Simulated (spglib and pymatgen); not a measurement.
Space group Pnma (No. 62); a = 6.8204 Å, b = 11.2546 Å, c = 13.6775 Å, α = β = γ = 90.00°

```tsv
atom	site	symmetry	x	y	z
Ba	8d	1	0.2433	0.0452	0.1308
Ba	4c	.m.	0.2267	0.7500	0.3720
Nb	4c	.m.	0.3397	0.2500	0.4546
As	4c	.m.	0.2271	0.7500	0.1333
As	8d	1	0.2366	0.0561	0.3826
O	4c	.m.	0.1185	0.2500	0.0534
```

**Question.** List all atoms of the conventional cell.

**Answer.** 32 atoms, in fractional coordinates:

```tsv
atom	x	y	z
Ba	0.2433	0.0452	0.1308
Ba	0.2433	0.4548	0.1308
Ba	0.2567	0.5452	0.6308
Ba	0.2567	0.9548	0.6308
Ba	0.7433	0.0452	0.3692
Ba	0.7433	0.4548	0.3692
Ba	0.7567	0.5452	0.8692
Ba	0.7567	0.9548	0.8692
Ba	0.2267	0.7500	0.3720
Ba	0.2733	0.2500	0.8720
Ba	0.7267	0.7500	0.1280
Ba	0.7733	0.2500	0.6280
Nb	0.1603	0.7500	0.9546
Nb	0.3397	0.2500	0.4546
Nb	0.6603	0.7500	0.5454
Nb	0.8397	0.2500	0.0454
As	0.2271	0.7500	0.1333
As	0.2729	0.2500	0.6333
As	0.7271	0.7500	0.3667
As	0.7729	0.2500	0.8667
As	0.2366	0.0561	0.3826
As	0.2366	0.4439	0.3826
As	0.2634	0.5561	0.8826
As	0.2634	0.9439	0.8826
As	0.7366	0.0561	0.1174
As	0.7366	0.4439	0.1174
As	0.7634	0.5561	0.6174
As	0.7634	0.9439	0.6174
O	0.1185	0.2500	0.0534
O	0.3815	0.7500	0.5534
O	0.6185	0.2500	0.4466
O	0.8815	0.7500	0.9466
```

The structure is the DFT-relaxed one (GGA, GGA+U or r2SCAN) of Materials Project entry mp-18177. (spglib and pymatgen; tolerance 0.01 Å.)
